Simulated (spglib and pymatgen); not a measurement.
## NaPH₃NO₃: a form to analyse

```
CELL_PARAMETERS angstrom
      5.80626     0.00000     0.00000
     -2.90313     5.02837     0.00000
      0.00000     0.00000     6.14105
ATOMIC_POSITIONS crystal
  Na 0.00000 0.00000 0.99931
  Na 0.00000 0.00000 0.49931
  H  0.49177 0.64678 0.66247
  H  0.84499 0.49177 0.16247
  H  0.35322 0.84499 0.66247
  H  0.50823 0.35322 0.16247
  H  0.15501 0.50823 0.66247
  H  0.64678 0.15501 0.16247
  P  0.33333 0.66667 0.30765
  P  0.66667 0.33333 0.80765
  N  0.33333 0.66667 0.60177
  N  0.66667 0.33333 0.10177
  O  0.14796 0.77314 0.24999
  O  0.37482 0.14796 0.74999
  O  0.22686 0.37482 0.24999
  O  0.85204 0.22686 0.74999
  O  0.62518 0.85204 0.24999
  O  0.77314 0.62518 0.74999
```

Task: Give the reciprocal lattice vectors (with 2π) and the volume of the Brillouin zone.

Result: rows in 1/Å:
```
1.0821  0.6248  0.0000
0.0000  1.2495  0.0000
0.0000  0.0000  1.0231
```

Zone volume 1.383 Å⁻³.

Task: Reduce the Γ-centred 6×6×4 Monkhorst–Pack mesh by symmetry and time reversal: how many points are left?

Result: 24 of 144.

Coordinates from mp-632684 of the Materials Project (computed, not measured). Worked out with spglib and pymatgen to 0.01 Å.
